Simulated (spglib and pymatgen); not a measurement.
Space group P6₃/mmc (No. 194); a = b = 9.4639 Å, c = 3.4726 Å, α = β = 90.00°, γ = 120.00°

```tsv
atom	site	symmetry	x	y	z
Lu	2d	-6m2	0.6667	0.3333	0.2500
Cl	6h	mm2	0.2159	0.4318	0.2500
```

In the conventional cell, repeated periodically, the Cl atom at (0.2159, 0.4318, 0.2500) of the first cell is removed; no atom relaxes.

Problem. What space group results, and how do the sites split?

Solution. Orthorhombic, point group mm2 (order 4, from 24), Pearson symbol oS14. Sites in one of the equivalent settings:

Space group Amm2 (No. 38); a = 3.473 Å, b = 9.464 Å, c = 16.392 Å, α = 90.00°, β = 90.00°, γ = 90.00°

| atom | site | symmetry | x | y | z |
|---|---|---|---|---|---|
| Lu | 2a | mm2 | 0.0000 | 0.0000 | 0.6667 |
| Lu | 2b | mm2 | 0.5000 | 0.5000 | 0.8333 |
| Cl | 4e | m.. | 0.5000 | 0.3239 | 0.1079 |
| Cl | 4d | m.. | 0.0000 | 0.1762 | 0.3920 |
| Cl | 2b | mm2 | 0.5000 | 0.5000 | 0.2841 |

Structure: Materials Project mp-865324, relaxed with DFT. (spglib and pymatgen; tolerance 0.01 Å.)
